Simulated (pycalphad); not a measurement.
All values are pycalphad results on the COST 507 light-alloy database (1999) (1 atm), not direct measurements. The data set is of 1999 and partly superseded.

### Question
How does the equilibrium phase assembly of Al-11.09Sn-1.32Zn (at.%) change on cooling from 827 °C to 77 °C?

### Answer
```tsv
T (°C)	phases above	phases below
608.1	liquid	fcc + liquid
221.4	fcc + liquid	bct (Sn) + fcc + liquid
219.2	bct (Sn) + fcc + liquid	bct (Sn) + fcc
83.8	bct (Sn) + fcc	bct (Sn) + fcc + hcp (Zn)
```
Changes were sought between steps of 25 K, so a narrower field can be missed.
